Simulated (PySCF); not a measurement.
Gas-phase reaction: GeH₃Cl + GeHCl₃ = 2 GeH₂ + 4 Cl

Method: PySCF energies plus ideal-gas RRHO corrections (1 bar). † marks an energy on the PBE0/def2-TZVP geometry and frequencies. MP2 freezes the core. Open shells (unrestricted): Cl (multiplicity 2, electronic degeneracy 6); the rest are closed-shell singlets. Spin-orbit splitting is ignored; it lowers the true energy and changes the entropy of Cl. Ge: all electrons, no relativistic terms. GeH₂: computed as isolated molecules; such fragments, hydroxides, amides, oligomers or adducts are transient or little studied in the gas. MP2 isn't extrapolated to the basis-set limit; its ΔH°(298 K) is 1388.4 kJ in def2-SVP and 1502.2 kJ in def2-TZVPP. The harmonic model lacks anharmonicity and excited electronic states, which grow with temperature; levels with a mode under 35 cm⁻¹ are left out.

ΔH° and ΔS° at 298 K: BLYP/def2-TZVP† 1303 kJ, 520 J/K; HF/def2-TZVP† 1103 kJ, 520 J/K; MP2/def2-SVP† 1388 kJ, 520 J/K; MP2/def2-TZVPP† 1502 kJ, 520 J/K; PBE/def2-TZVP† 1438 kJ, 520 J/K.

Q: With the heat capacities included, give log10 K (1 bar) at 500, 600, 800, 1000, 2500 K from BLYP/def2-TZVP†, HF/def2-TZVP†, MP2/def2-SVP†, MP2/def2-TZVPP†, PBE/def2-TZVP†.

A: 
| T (K) | BLYP/def2-TZVP† | HF/def2-TZVP† | MP2/def2-SVP† | MP2/def2-TZVPP† | PBE/def2-TZVP† |
|---|---|---|---|---|---|
| 500 | -108.9 | -88.0 | -117.8 | -129.7 | -123.0 |
| 600 | -86.2 | -68.8 | -93.6 | -103.5 | -97.9 |
| 800 | -57.8 | -44.8 | -63.4 | -70.8 | -66.6 |
| 1000 | -40.8 | -30.4 | -45.3 | -51.2 | -47.8 |
| 2500 | -0.2 | 4.0 | -2.0 | -4.4 | -3.0 |
